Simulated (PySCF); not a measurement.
Constitutional and geometric isomers with formula C3H4O. Gas-phase values, no solvent. One relaxed conformer stands for each flexible species; it need not be the lowest. Strings in code marks are SMILES.

The dipole moment from two functionals at the same geometries (M06-2X/def2-TZVP), both in PySCF: PBE-D3(BJ)/def2-TZVP and B3LYP-D3(BJ)/def2-TZVP. B3LYP has the VWN-RPA correlation part, as in Gaussian. 

| species | PBE-D3(BJ)/def2-TZVP (D) | B3LYP-D3(BJ)/def2-TZVP (D) |
|---|---|---|
| `C#COC` | 1.94 | 1.96 |
| `[C@@H]12[C@H](C2)O1` | 2.19 | 2.35 |
| `CC#CO` | 1.52 | 1.56 |
| `O1C=C1C` | 2.54 | 2.68 |
| `CC=C=O` | 1.71 | 1.83 |
| `O=C1CC1` | 2.76 | 2.92 |

Over these rows, drawn at random from the members with no instability flagged (it was tested for open shells, ions and some series alone), PBE minus B3LYP-D3(BJ): mean -0.11 D, from -0.16 D to -0.02 D.
